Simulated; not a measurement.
# The perfect armchair BP nanoribbon (N = 6, F edges), part 2 of 4

What gap, if any, does the armchair BP nanoribbon (N = 6, F edges) have, and how does it change with the functional and under strain?

DFT PBE, plane waves, PAW; relaxation of a wire's period (the session's first sound run).

So far. Step 2 (Relaxing the period): The cell's length comes to 5.677 Å with spin left out.

### 3. The wire at its relaxed period

This step: DFT PBE, plane waves, PAW; channels and complex bands of a perfect wire.

At the relaxed period the Bloch states of the perfect wire are found at each energy: those that move forward count the open channels, and those that decay describe how a disturbance dies away inside the wire itself. An energy step of 0.035 eV is under the 0.039 eV that the program asks for its thermal average at 300 K.

Contents of input.yaml:

```yaml
crystal:
  lattice:
    - [17.895, 0.0, 0.0]
    - [0.0, 7.0, 0.0]
    - [0.0, 0.0, 5.6765020379]
  atoms:
    - { symbol: B, position: [0.275799126, 0.5, 0.001006426] }
    - { symbol: B, position: [0.455391568, 0.5, 0.005105976] }
    - { symbol: B, position: [0.633298037, 0.5, 0.006780261] }
    - { symbol: P, position: [0.283321272, 0.5, 0.324172454] }
    - { symbol: P, position: [0.455456119, 0.5, 0.334464862] }
    - { symbol: P, position: [0.63335846, 0.5, 0.336412996] }
    - { symbol: F, position: [0.791854501, 0.5, 0.401350211] }
    - { symbol: F, position: [0.20297956, 0.5, 0.444649465] }
    - { symbol: B, position: [0.366679587, 0.5, 0.506780261] }
    - { symbol: B, position: [0.544586056, 0.5, 0.505105976] }
    - { symbol: B, position: [0.724178498, 0.5, 0.501006426] }
    - { symbol: P, position: [0.366619164, 0.5, 0.836412996] }
    - { symbol: P, position: [0.544521505, 0.5, 0.834464862] }
    - { symbol: P, position: [0.716656352, 0.5, 0.824172454] }
    - { symbol: F, position: [0.208123123, 0.5, 0.901350211] }
    - { symbol: F, position: [0.796998064, 0.5, 0.944649465] }
kpoints:
  mp_grid: { grid: [1, 1, 15] }
  band_path: { path: ["Γ", Z], npoints: 50 }
scf:
  occupations: { method: fermi_dirac, width: 0.05 }
hamiltonian:
  xc: pbe
output:
  transmission:
    e_range: [-2, 2]
    de: 0.035
    kmesh: [1, 1]
    reduced_basis: true
    leads: [[0, 0]]
  dos: { e_range: [-5, 4] }
  write_potential: true
  write_density: true
  volumetric_format: npy
  elf: true
```

Launch:

```console
$ dft run input.yaml --threads 8 --pin off --max-ram 16384MiB --backend cpu --events-out ev --progress --plain --runs-dir out
```

Numbers of over 12 decimals in the logs are rounded to 6 here.

The log of the run:

```text
[...]
Crystal: 16 atoms, lattice volume = 711.067 Å³
Basis set: ecut = 420 eV, 13919 PW (Γ)
Bands: 54, of which v1, the nominal top of the filled ones, is band 38 counted from 1 (37 counted from 0)
Symmetry: 4 space group operations
[...]
k-points: 8 of 15 (time reversal used)
[...]
SCF iter   1: F=—  HF=-8703.048934 eV  |F-HF|=—  |Δ(HF+E_count)|=         —  Δρ=2.67e-3  dr2=5.97e-2  ethr=1.77e-3  ⟨swp⟩=9.6  Hψ=2548  notcnv=0  defer=19
[...]
SCF iter   8: F=-8703.055550 eV  HF=-8703.055550 eV  |F-HF|=1.75e-8  |Δ(HF+E_count)|=   5.87e-7  Δρ=2.00e-6  dr2=2.37e-8  ethr=1.32e-10  ⟨swp⟩=15.8  Hψ=2196  notcnv=0
SCF 1 converged in 8 iterations: F = -8703.055550 eV  dr2 = 2.37e-8
[...]
NSCF: frozen V_eff on 51 k-points
transmission: 7 of 42 steps passed
transmission: 14 of 42 steps passed
[...]
transmission: 42 of 42 steps passed
WARN: The output density's exchange-correlation potential varies sharply where the density is thin. Do not read a vacuum level from v_tot or v_xc, or from such a field of the output density. On a cell that repeats whose density bears no net charge and no dipole along the vacuum's axis use v_es (v_loc + v_h of the components); under efield.dipole_correction with no amplitude use v_es + v_field, which holds any externa [...]
Second SCF, for the conductance: iteration 1, dr2 3.826e-8 eV
Second SCF, for the conductance: iteration 2, dr2 1.215e-8 eV
Second SCF, for the conductance: iteration 3, dr2 2.834e-9 eV
transmission: 7 of 42 steps passed
transmission: 14 of 42 steps passed
[...]
transmission: 42 of 42 steps passed
SCF converged after 8 iterations
Free energy (F): -8703.055550 eV
[...]
Internal energy: -8703.055550 eV  (E = F + TS)
E sigma→0 (E₀):  -8703.055550 eV
Entropy (-TS):   -0.000001 eV (-0.000 meV/atom)
Fermi energy:    -1.426483 eV
[...]
--- Band table (eV; the first three rows and the last of 8) ---
  k-point 0: bands = [... 34 lower, -3.5163, -2.8334, -2.1718, -2.0692, -0.7975, -0.6450, -0.0774, 0.3484, ... 12 higher]
  k-point 1: bands = [... 34 lower, -3.5050, -2.9284, -2.1873, -2.1783, -0.6787, -0.5301, -0.0688, 0.3429, ... 12 higher]
  k-point 2: bands = [... 34 lower, -3.4717, -3.1653, -2.4270, -2.2345, -0.4027, -0.2575, -0.0158, 0.3156, ... 12 higher]
  k-point 7: bands = [... 34 lower, -4.0967, -3.8786, -2.9524, -2.8172, 0.1460, 0.2513, 0.3028, 0.4376, ... 12 higher]
--- Transmission ---
  basis      : 1097 plane waves across, 7 finite elements along
  points     : 1, standing for a mesh of 1 x 1
  filling    : by a second SCF (3 iterations) under fermi_dirac of width 0.025852 eV on a mesh of 1 x 1 x 29, whose Fermi level is -1.432153 eV
  energies   : 115 from -2.000000 to 1.990000 eV about the Fermi level, 0.035000 eV apart; the leads are filled to 0.000000 eV, and channels, transmission and decay are at -0.005000 eV
  crystal 0  : P6F4B6, at the sites [0, 0], period 5.6765 Å: whole cells are its period
    offset         : up to 0.0000 Å between an atom of the period and one for which it stands
    filled         : 0.3 meV over the level at which it is neutral
    channels       : 0.000000e0 a spin
    conductance    : 2.6176e3 S/m² at 300 K; may be off by some 0.4 % by where its bands' edges are placed, 0.0 % from the distance to neutral
    slowest decay  : 0.1169 /Å at (0.0000, 0.0000)
```

Elapsed: 5.4 min, on 8 threads of AMD EPYC 7R43, shared host; peak memory 2.8 GiB; 28 min of CPU time.

This step gave:

```
channels at the energy nearest the Fermi level, one spin        : 0
conductance of the lead as this run defines it                  : 4.23e-11 G₀
slowest decay in the lead at the energy nearest the Fermi level : 0.1169 Å⁻¹
band gap                                                        : 1.272 eV
```

Open channels of the lead, one spin against energy, zero at the Fermi level:

energy (eV), open channels of the lead, one spin and a bar:
```
   -2.000       3.00 ##################
   -1.895       1.00 ######
   -1.790       1.00 ######
   -1.685       3.00 ##################
   -1.615       3.00 ##################
   -1.510       3.00 ##################
   -1.405       3.00 ##################
   -1.300       2.00 ############
   -1.195       2.00 ############
   -1.090       2.00 ############
   -0.985       2.00 ############
   -0.915       2.00 ############
   -0.810       2.00 ############
   -0.705       1.00 ######
   -0.600       0.00 
   -0.495       0.00 
   -0.390       0.00 
   -0.285       0.00 
   -0.215       0.00 
   -0.110       0.00 
   -0.005       0.00 
    0.100       0.00 
    0.205       0.00 
    0.310       0.00 
    0.415       0.00 
    0.485       0.00 
    0.590       0.00 
    0.695       1.00 ######
    0.800       2.00 ############
    0.905       2.00 ############
    1.010       2.00 ############
    1.115       2.00 ############
    1.185       2.00 ############
    1.290       2.00 ############
    1.395       3.00 ##################
    1.500       3.00 ##################
    1.605       5.00 ##############################
    1.710       5.00 ##############################
    1.815       4.00 ########################
    1.885       4.00 ########################
```

The slowest values at each energy, most degenerate partners merged, listed up to 1.5 1/Å. Im kz of the slowest decaying states against energy, zero at the Fermi level:

| energy (eV) | decay 1 (Å⁻¹) | decay 2 (Å⁻¹) | decay 3 (Å⁻¹) | decay 4 (Å⁻¹) |
| --- | --- | --- | --- | --- |
| -2.0000 | 0.261 | 0.313 | 0.328 | 0.547 |
| -1.7550 | 0.0392 | 0.300 | 0.332 | 0.341 |
| -1.5100 | 0.339 | 0.347 | 0.350 | 0.515 |
| -1.2650 | 0.0824 | 0.357 | 0.357 | 0.385 |
| -0.9850 | 0.131 | 0.363 | 0.364 | 0.438 |
| -0.7400 | 0.148 | 0.365 | 0.367 | 0.439 |
| -0.4950 | 0.0751 | 0.163 | 0.283 | 0.366 |
| -0.2500 | 0.109 | 0.162 | 0.363 | 0.365 |
| -0.0050 | 0.117 | 0.154 | 0.355 | 0.362 |
| 0.2400 | 0.107 | 0.138 | 0.343 | 0.359 |
| 0.4850 | 0.0745 | 0.109 | 0.326 | 0.354 |
| 0.7650 | 0.0312 | 0.296 | 0.348 | 0.392 |
| 1.0100 | 0.257 | 0.344 | 0.345 | 0.372 |
| 1.2550 | 0.196 | 0.247 | 0.343 | 0.345 |
| 1.5000 | 0.0574 | 0.306 | 0.307 | 0.340 |
| 1.7450 | 0.200 | 0.244 | 0.348 | 0.387 |

The electronic bands at the labelled points (eV, zero at the Fermi level):

| point | band 35 | band 36 | band 37 | band 38 | band 39 | band 40 | band 41 | band 42 |
| --- | --- | --- | --- | --- | --- | --- | --- | --- |
| Γ | -2.09 | -1.41 | -0.75 | -0.64 | 0.63 | 0.78 | 1.35 | 1.77 |
| halfway | -2.28 | -1.95 | -1.51 | -0.96 | 1.39 | 1.60 | 1.61 | 1.95 |
| Z | -2.56 | -2.56 | -1.46 | -1.46 | 1.62 | 1.62 | 1.80 | 1.80 |

ELF in the ca plane at fractional y = 0.500, with atoms of B and P and F within 0.2 Å of it. It is the smooth field of the valence electrons, not physical close to the nuclei.

Values, 24 rows by 16 columns, each cell a mean:
```
0.00 0.00 0.00 0.00 0.00 0.00 0.00 0.00 0.00 0.00 0.00 0.00 0.00 0.00 0.00 0.00
0.00 0.00 0.00 0.00 0.00 0.00 0.00 0.00 0.00 0.00 0.00 0.00 0.00 0.00 0.00 0.00
0.04 0.02 0.00 0.00 0.01 0.03 0.05 0.06 0.04 0.01 0.00 0.00 0.02 0.05 0.07 0.07
0.47 0.26 0.04 0.02 0.18 0.40 0.51 0.51 0.41 0.17 0.01 0.02 0.19 0.44 0.56 0.57
0.81 0.69 0.17 0.12 0.64 0.81 0.71 0.76 0.75 0.37 0.04 0.04 0.36 0.74 0.76 0.66
0.66 0.46 0.10 0.09 0.49 0.70 0.68 0.72 0.58 0.34 0.42 0.43 0.34 0.55 0.71 0.68
0.37 0.15 0.05 0.05 0.14 0.37 0.50 0.28 0.10 0.52 0.91 0.87 0.27 0.04 0.20 0.47
0.73 0.50 0.46 0.47 0.50 0.74 0.91 0.88 0.64 0.45 0.52 0.49 0.28 0.46 0.80 0.90
0.10 0.48 0.88 0.87 0.36 0.04 0.21 0.54 0.51 0.21 0.05 0.07 0.23 0.52 0.63 0.35
0.57 0.53 0.66 0.66 0.47 0.49 0.76 0.86 0.72 0.45 0.36 0.37 0.45 0.70 0.86 0.81
0.56 0.26 0.11 0.11 0.26 0.57 0.67 0.42 0.20 0.48 0.87 0.86 0.36 0.12 0.31 0.62
0.69 0.39 0.26 0.27 0.39 0.70 0.83 0.72 0.49 0.52 0.74 0.73 0.44 0.40 0.66 0.82
0.27 0.52 0.83 0.82 0.39 0.19 0.44 0.68 0.61 0.30 0.13 0.14 0.31 0.60 0.72 0.53
0.37 0.52 0.78 0.78 0.42 0.28 0.54 0.74 0.65 0.35 0.20 0.21 0.36 0.64 0.78 0.63
0.66 0.36 0.21 0.22 0.36 0.66 0.78 0.63 0.39 0.51 0.80 0.79 0.42 0.30 0.54 0.76
0.55 0.23 0.09 0.11 0.25 0.59 0.72 0.51 0.28 0.49 0.85 0.84 0.40 0.20 0.42 0.65
0.48 0.52 0.70 0.65 0.24 0.27 0.64 0.83 0.72 0.42 0.29 0.30 0.44 0.73 0.87 0.78
0.14 0.50 0.86 0.84 0.32 0.13 0.32 0.46 0.34 0.14 0.03 0.03 0.15 0.35 0.48 0.34
0.67 0.31 0.23 0.25 0.30 0.64 0.71 0.66 0.74 0.61 0.12 0.12 0.62 0.77 0.65 0.71
0.73 0.34 0.04 0.04 0.34 0.74 0.79 0.74 0.78 0.64 0.13 0.09 0.55 0.77 0.77 0.80
0.26 0.10 0.01 0.01 0.11 0.30 0.39 0.39 0.30 0.15 0.02 0.01 0.10 0.24 0.33 0.35
0.02 0.01 0.00 0.00 0.01 0.02 0.03 0.03 0.02 0.01 0.00 0.00 0.00 0.01 0.02 0.02
0.00 0.00 0.00 0.00 0.00 0.00 0.00 0.00 0.00 0.00 0.00 0.00 0.00 0.00 0.00 0.00
0.00 0.00 0.00 0.00 0.00 0.00 0.00 0.00 0.00 0.00 0.00 0.00 0.00 0.00 0.00 0.00
```
Columns run along c (5.7 Å), rows up along a (17.9 Å). Atoms in or near the plane, at fractional coordinates: B at (0.00, 0.28), B at (0.01, 0.46), B at (0.01, 0.63), P at (0.32, 0.28), P at (0.33, 0.46), P at (0.34, 0.63), F at (0.40, 0.79), F at (0.44, 0.20), B at (0.51, 0.37), B at (0.51, 0.54), B at (0.50, 0.72), P at (0.84, 0.37), P at (0.83, 0.54), P at (0.82, 0.72) and more.

Valence density in the ca plane at fractional y = 0.500, with atoms of B and P and F within 0.2 Å of it. It is the smooth field of the valence electrons, not physical close to the nuclei.

Ten steps, logarithmic in the rise over the least value, from '_' (0.00 × 1e0 e/Å³) to '@' (9.07 × 1e0 e/Å³), each cell a mean:
```
________________________________
________________________________
________________________________
::..____..::--::..________..----
%%==....==##@@%%++::....::++%%@@
**--....--**%%%%++--------++##%%
--........--========++++==::--==
==--------==++++==--------==++++
====++++==::--==--::....::--====
====--======++++==--::::--==++++
--::....::--==========++==--====
==::::::--====++================
==========--====--::....::--====
==========--====--::::::::--==++
--::::::::--==++==========--====
--::....::--==============--====
========----======::::::--====++
====++++==--====--..____..--==++
**--::::--++%%@@##==....==##@@%%
==::____::++%%@@##==....--**%%##
__________....::..________......
________________________________
________________________________
________________________________
```
Columns run along c (5.7 Å), rows up along a (17.9 Å). Atoms in or near the plane, at fractional coordinates: B at (0.00, 0.28), B at (0.01, 0.46), B at (0.01, 0.63), P at (0.32, 0.28), P at (0.33, 0.46), P at (0.34, 0.63), F at (0.40, 0.79), F at (0.44, 0.20), B at (0.51, 0.37), B at (0.51, 0.54), B at (0.50, 0.72), P at (0.84, 0.37), P at (0.83, 0.54), P at (0.82, 0.72) and more.

Electrostatic potential energy in the ca plane at fractional y = 0.500, with atoms of B and P and F within 0.2 Å of it. With pseudopotentials it is smooth inside the atoms' cores, unlike the true potential.

Values in eV, 24 rows by 16 columns, each cell a mean:
```
  4   4   4   4   4   4   4   4   4   4   4   4   4   4   4   4
  4   4   4   4   4   4   4   4   4   4   4   4   4   4   4   4
  4   4   4   4   4   4   4   4   4   4   4   4   4   4   4   4
  1   3   4   4   4   3   2   3   3   4   3   3   3   3   1  -2
-33  -4   3   3  -1 -27 -41 -35 -11   1   2   2   1 -11 -39 -46
-17  -1   2   2   0 -19 -36 -39 -25 -11  -4  -7 -17 -26 -35 -32
 -6  -1   1   1   0  -4 -20 -52 -61 -40 -14 -30 -60 -66 -60 -29
-12  -6  -3  -5 -13 -21 -19 -19 -18 -10  -6 -15 -34 -41 -33 -18
-60 -40 -14 -23 -56 -66 -62 -34  -9  -2  -1  -1  -3  -5 -17 -48
-27 -16  -7 -11 -29 -40 -34 -19 -10  -5  -2  -4 -10 -15 -16 -23
 -7  -2   0   0  -2  -5 -17 -44 -54 -37 -12 -23 -53 -63 -58 -31
 -7  -3  -1  -2  -6 -10 -14 -27 -33 -21  -8 -15 -37 -48 -41 -21
-49 -31 -12 -20 -49 -60 -53 -27  -7  -2   0  -1  -3  -5 -15 -39
-42 -26 -10 -17 -43 -54 -47 -24  -8  -2  -1  -2  -4  -8 -15 -33
 -7  -2  -1  -2  -5  -8 -14 -33 -41 -27  -9 -17 -42 -54 -48 -25
 -7  -2  -1  -3  -5  -8 -16 -39 -49 -33 -11 -20 -48 -60 -55 -29
-32 -19  -9 -22 -47 -55 -45 -21  -7  -3  -1  -2  -6 -10 -15 -27
-57 -36 -13 -25 -53 -60 -52 -25  -6   0   1   1   0  -4 -20 -49
-18  -5  -2  -4  -8 -18 -38 -41 -26  -3   3   3  -2 -27 -43 -43
 -4   2   3   2   2  -6 -29 -36 -24  -2   3   3   1 -16 -29 -24
  4   4   4   4   4   3   3   3   3   4   4   4   4   3   3   3
  4   4   4   4   4   4   4   4   4   4   4   4   4   4   4   4
  4   4   4   4   4   4   4   4   4   4   4   4   4   4   4   4
  4   4   4   4   4   4   4   4   4   4   4   4   4   4   4   4
```
Columns run along c (5.7 Å; values clipped at the 3rd and 97th percentile), rows up along a (17.9 Å). Atoms in or near the plane, at fractional coordinates: B at (0.00, 0.28), B at (0.01, 0.46), B at (0.01, 0.63), P at (0.32, 0.28), P at (0.33, 0.46), P at (0.34, 0.63), F at (0.40, 0.79), F at (0.44, 0.20), B at (0.51, 0.37), B at (0.51, 0.54), B at (0.50, 0.72), P at (0.84, 0.37), P at (0.83, 0.54), P at (0.82, 0.72) and more.

By hand: a barrier of this wire, of length L, would pass T ∝ exp(−2κL) at this energy; with κ = 0.117 Å⁻¹ one decade takes ln 10 / (2κ) = 9.85 Å.

At the computed energy nearest the Fermi level there are 0 channels a spin, and the thermal average gives 4.2e-11 G₀; the gap is 1.27 eV.

### 4. Another level of theory, level LDA, cutoff 420 eV

This step: DFT LDA, plane waves, PAW; bands of a perfect wire at the PBE geometry.

The atoms stay at the PBE geometry and the functional changes. At fixed atoms LDA and the gradient-corrected functionals usually give like bands; this run checks that. Against the first PBE run of this kind, the mesh along the wire has 11 points against 15.

input.yaml: that of step 3 with these lines changed.

```diff
@@ -23,3 +23,3 @@
 kpoints:
-  mp_grid: { grid: [1, 1, 15] }
+  mp_grid: { grid: [1, 1, 11] }
   band_path: { path: ["Γ", Z], npoints: 50 }
@@ -28,14 +28,2 @@
 hamiltonian:
-  xc: pbe
-output:
-  transmission:
-    e_range: [-2, 2]
-    de: 0.035
-    kmesh: [1, 1]
-    reduced_basis: true
-    leads: [[0, 0]]
-  dos: { e_range: [-5, 4] }
-  write_potential: true
-  write_density: true
-  volumetric_format: npy
-  elf: true
+  xc: lda
```

The log of the run:

```text
[...]
Crystal: 16 atoms, lattice volume = 711.067 Å³
Basis set: ecut = 420 eV, 13919 PW (Γ)
Bands: 54, of which v1, the nominal top of the filled ones, is band 38 counted from 1 (37 counted from 0)
Symmetry: 4 space group operations
[...]
k-points: 6 of 11 (time reversal used)
[...]
SCF iter   1: F=—  HF=-8427.533054 eV  |F-HF|=—  |Δ(HF+E_count)|=         —  Δρ=5.18e-3  dr2=1.57e-1  ethr=1.77e-3  ⟨swp⟩=9.7  Hψ=1898  notcnv=0  defer=11
[...]
SCF iter   8: F=-8427.519452 eV  HF=-8427.519452 eV  |F-HF|=1.30e-8  |Δ(HF+E_count)|=   7.78e-7  Δρ=2.13e-6  dr2=4.74e-8  ethr=1.32e-10  ⟨swp⟩=15.8  Hψ=1794  notcnv=0
SCF 1 converged in 8 iterations: F = -8427.519452 eV  dr2 = 4.74e-8
[...]
SCF converged after 8 iterations
Free energy (F): -8427.519452 eV
[...]
Internal energy: -8427.519450 eV  (E = F + TS)
E sigma→0 (E₀):  -8427.519451 eV
Entropy (-TS):   -0.000002 eV (-0.000 meV/atom)
Fermi energy:    -1.648723 eV
[...]
--- Band table (eV; the first three rows and the last of 6) ---
  k-point 0: bands = [... 34 lower, -3.7283, -3.0360, -2.3739, -2.2615, -1.0445, -0.8975, -0.3204, 0.0635, ... 12 higher]
  k-point 1: bands = [... 34 lower, -3.7071, -3.2091, -2.4579, -2.4027, -0.8312, -0.6886, -0.3048, 0.0519, ... 12 higher]
  k-point 2: bands = [... 34 lower, -3.6464, -3.5942, -2.8442, -2.4899, -0.3995, -0.3611, -0.0828, -0.0116, ... 12 higher]
  k-point 5: bands = [... 34 lower, -4.3491, -4.0508, -3.1829, -2.9969, -0.1559, -0.0143, 0.0221, 0.2064, ... 12 higher]
```

Wall time 14 s (8 threads); peak memory 2.6 GiB; 1.9 min of CPU time.

Numbers from this step:

| Quantity | Value |
| --- | --- |
| band gap | 1.217 eV |

Electronic bands along the path, in eV, zero at the Fermi level:

| point | band 35 | band 36 | band 37 | band 38 | band 39 | band 40 | band 41 | band 42 |
| --- | --- | --- | --- | --- | --- | --- | --- | --- |
| Γ | -2.08 | -1.39 | -0.73 | -0.61 | 0.60 | 0.75 | 1.33 | 1.71 |
| halfway | -2.27 | -1.94 | -1.49 | -0.94 | 1.36 | 1.55 | 1.59 | 1.88 |
| Z | -2.56 | -2.56 | -1.44 | -1.44 | 1.55 | 1.55 | 1.76 | 1.76 |

The gap is 1.22 eV, against 1.27 eV under PBE at the relaxed period.

### 5. Levels at the same atoms, level PBEsol, cutoff 420 eV

This step: DFT PBEsol, plane waves, PAW; bands of a perfect wire at the PBE geometry.

The atoms stay at the PBE geometry and the functional changes. At fixed atoms LDA and the gradient-corrected functionals usually give like bands; this run checks that. Against the first PBE run of this kind, the mesh along the wire has 11 points against 15.

input.yaml: that of step 4 with these lines changed.

```diff
@@ -28,2 +28,2 @@
 hamiltonian:
-  xc: lda
+  xc: pbesol
```

The log of the run:

```text
[...]
Crystal: 16 atoms, lattice volume = 711.067 Å³
Basis set: ecut = 420 eV, 13919 PW (Γ)
Bands: 54, of which v1, the nominal top of the filled ones, is band 38 counted from 1 (37 counted from 0)
Symmetry: 4 space group operations
[...]
k-points: 6 of 11 (time reversal used)
[...]
--- Band table (eV; the first three rows and the last of 6) ---
  k-point 0: bands = [... 34 lower, -3.5485, -2.8626, -2.1951, -2.0911, -0.8426, -0.6969, -0.1170, 0.2836, ... 12 higher]
  k-point 1: bands = [... 34 lower, -3.5273, -3.0344, -2.2846, -2.2241, -0.6317, -0.4894, -0.1002, 0.2709, ... 12 higher]
  k-point 2: bands = [... 34 lower, -3.4668, -3.4177, -2.6683, -2.3117, -0.2013, -0.1591, 0.1205, 0.2027, ... 12 higher]
  k-point 5: bands = [... 34 lower, -4.1715, -3.8733, -3.0042, -2.8186, 0.0499, 0.1958, 0.2313, 0.4143, ... 12 higher]
[key lines of the parts left out:]
SCF converged after 8 iterations
Free energy (F): -8557.015861 eV
Fermi energy:    -1.461725 eV
```

Elapsed: 15 s, on 8 threads; peak memory 2.6 GiB; 1.9 min of CPU time.

Electronic bands along the path, in eV, zero at the Fermi level:

| point | band 35 | band 36 | band 37 | band 38 | band 39 | band 40 | band 41 | band 42 |
| --- | --- | --- | --- | --- | --- | --- | --- | --- |
| Γ | -2.09 | -1.40 | -0.73 | -0.63 | 0.62 | 0.76 | 1.34 | 1.75 |
| halfway | -2.28 | -1.94 | -1.50 | -0.95 | 1.38 | 1.57 | 1.60 | 1.92 |
| Z | -2.57 | -2.57 | -1.45 | -1.45 | 1.57 | 1.57 | 1.79 | 1.79 |

The gap is 1.25 eV, against 1.27 eV under PBE at the relaxed period.

[end of part 2 of 4]

[Logs are printed without paths, hosts, clocks, repeated set-up lines and the standing remarks that a program may print on its own settings, such as how far it seeks lower states.]

[Hosts, paths, dates, database ids (printed as entryN), source tags and the programs' standing remarks are cut or masked in the printed files.]
